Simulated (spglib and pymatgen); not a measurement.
**Zr$_{2}$Fe structure problem**

Zr2Fe: tetragonal, a = 6.2221 Å, b = 6.2221 Å, c = 5.7492 Å, α = 90.00°, β = 90.00°, γ = 90.00°.

Compute d for (3 2 -1) and (-1 2 0) and their interplanar angle.

d(3 2 -1) = 1.653 Å, d(-1 2 0) = 2.783 Å, angle between normals 83.2°; both lie in the zone [218].

Give the spacings of the planes (2 2 -1) and (3 -1 2) and the angle between them.

d(2 2 -1) = 2.055 Å, d(3 -1 2) = 1.624 Å, angle between normals 81.8°; both lie in the zone [3 -7 -8].

Compute d for (3 -1 2) and (3 -2 -1) and their interplanar angle.

d(3 -1 2) = 1.624 Å, d(3 -2 -1) = 1.653 Å, angle between normals 53.1°; both lie in the zone [5 9 -3].

Structure: Materials Project mp-1159, relaxed with DFT. Analysis: spglib and pymatgen, 0.01 Å.
